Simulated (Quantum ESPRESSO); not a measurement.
**Several settings converged on Au (Fm-3m, 1 atom in the cell)**

```xyz
1
Lattice="-2.0339 0.0000 2.0339 0.0000 2.0339 2.0339 -2.0339 2.0339 0.0000" Properties=species:S:1:pos:R:3 pbc="T T T"
Au     0.0000     0.0000     0.0000
```

Base method: PBEsol, SSSP 1.1.2 precision (PBE) pseudopotentials (plane waves; Quantum ESPRESSO).

Base settings: ecutwfc = 75 Ry; occupations = smearing; smearing = fermi-dirac; degauss = 0.0073499 Ry; input_dft = pbesol; potentials = {Au: Au_ONCV_PBE-1.0.oncvpsp.upf}; K_POINTS = automatic 14 14 14 0 0 0; conv_thr = 1e-10 Ry; mixing_beta = 0.4.

The count of work is k-points × plane waves × bands × iterations; it is no time. Core times come from one kind of shared machine, to one figure; runs under 30 s give none.

**The k-point mesh at a smearing width of 0.3 eV**

In this ladder: degauss = 0.02205 Ry.

```csv
K_POINTS,free energy less the last step's (meV/atom),pressure (GPa),count of work / last,core time / last (rough)
automatic 5 5 5 0 0 0,-108.45,-0.12,0.010,–
automatic 6 6 6 0 0 0,47.76,2.57,0.017,–
automatic 7 7 7 0 0 0,-31.04,0.83,0.021,–
automatic 9 9 9 0 0 0,-8.05,1.23,0.036,–
automatic 10 10 10 0 0 0,4.85,1.59,0.048,–
automatic 13 13 13 0 0 0,-0.46,1.39,0.087,–
automatic 15 15 15 0 0 0,-0.04,1.41,0.12,0.2
automatic 22 22 22 0 0 0,-0.02,1.42,0.34,0.3
automatic 33 33 33 0 0 0,0.00,1.42,1.0,1
```

Coarsest K_POINTS that holds the free energy within 0.5 meV/atom of the last step, with all finer ones: automatic 13 13 13 0 0 0, at 0.087 of the last step's count of work; the step before is off by 4.8 meV/atom.

Coarsest K_POINTS that holds the pressure within 0.5 GPa of the last step, with all finer ones: automatic 9 9 9 0 0 0, at 0.036 of the last step's count of work; the step before is off by 0.60 GPa.

**The width of Methfessel-Paxton smearing**

In this ladder: smearing = methfessel-paxton; K_POINTS = automatic 23 23 23 0 0 0.

Narrow widths need finer meshes than wide ones, so the last steps can hold mesh noise.

| degauss | free energy less the last step's (meV/atom) | core time / last (rough) |
|---|---|---|
| 0.073499 Ry | 1.65 | 0.8 |
| 0.036749 Ry | -1.69 | 1 |
| 0.02205 Ry | -1.19 | 1 |
| 0.0147 Ry | -0.68 | 1 |
| 0.0073499 Ry | -0.16 | 1 |
| 0.0036749 Ry | 0.00 | 1 |

Widest degauss that holds the free energy within 0.5 meV/atom of the last step, with all finer ones: 0.0073499 Ry; the step before is off by 0.68 meV/atom.

On the base run: the starting cell has typed, rounded lattice constants, without a prior relaxation at this level. Its lattice was rescaled by up to half a per cent.
